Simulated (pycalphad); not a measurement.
CALPHAD calculation (pycalphad, COST 507 light-alloy database (1999)), 1 atm. The database dates from 1999; later assessments differ in places, in temperatures and in the compounds included. Diffusion is slow at the low end, where real alloys seldom reach equilibrium.

# Al-58.2Cu (at.%): equilibrium cooling sequence

```csv
T (°C),phases above,phases below
934.9,liquid,bcc + liquid
850.9,bcc + liquid,ALCU_EPSILON + bcc
836.2,ALCU_EPSILON + bcc,ALCU_EPSILON + GAMMA_D83
686.6,ALCU_EPSILON + GAMMA_D83,ALCU_DELTA + ALCU_EPSILON
582.7,ALCU_DELTA + ALCU_EPSILON,ALCU_DELTA + ALCU_ZETA
```

Changes were sought between steps of 50 K, so a narrower field can be missed.

Database names, with the compositions (at.%) that they take in these runs: ALCU_EPSILON: Cu 56-58 Al 42-44; GAMMA_D83: Cu 63 Al 36; ALCU_DELTA: Cu 60 Al 40; ALCU_ZETA: Cu 55 Al 45.
